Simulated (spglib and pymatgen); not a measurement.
# YbPO4 structure problem

Space group I4₁/a, origin choice 1 (No. 88); a = b = 4.8952 Å, c = 11.3932 Å, α = β = γ = 90.00°

```
atom  site  symmetry       x       y       z
----  ----  --------  ------  ------  ------
Yb      4b      -4..  0.0000  0.0000  0.5000
P       4a      -4..  0.0000  0.0000  0.0000
O      16f         1  0.2427  0.1127  0.0730
```

Which reflections appear in the electron diffraction pattern down [011]?

one of each Friedel pair, out to 0.98 1/Å (kinematic intensities, thin crystal, no double diffraction; above 0.5 % of the strongest):

| hkl | g (1/Å) | d (Å) | I (%) |
|---|---|---|---|
| 0 1 -1 | 0.222 | 4.498 | 14 |
| 200 | 0.409 | 2.448 | 100 |
| 0 2 -2 | 0.445 | 2.249 | 13 |
| 2 1 -1 | 0.465 | 2.150 | 0.8 |
| 2 -1 1 | 0.465 | 2.150 | 64 |
| 0 3 -3 | 0.667 | 1.499 | 16 |
| 2 -3 3 | 0.782 | 1.278 | 7.6 |
| 400 | 0.817 | 1.224 | 49 |
| 4 1 -1 | 0.847 | 1.181 | 2.0 |
| 4 -1 1 | 0.847 | 1.181 | 7.7 |
| 0 4 -4 | 0.889 | 1.124 | 39 |
| 4 2 -2 | 0.930 | 1.075 | 0.9 |
| 4 -2 2 | 0.930 | 1.075 | 1.9 |
| 2 4 -4 | 0.979 | 1.022 | 27 |
| 2 -4 4 | 0.979 | 1.022 | 25 |

Structure: Materials Project mp-12523, relaxed with DFT. Analysis: spglib and pymatgen, 0.01 Å.
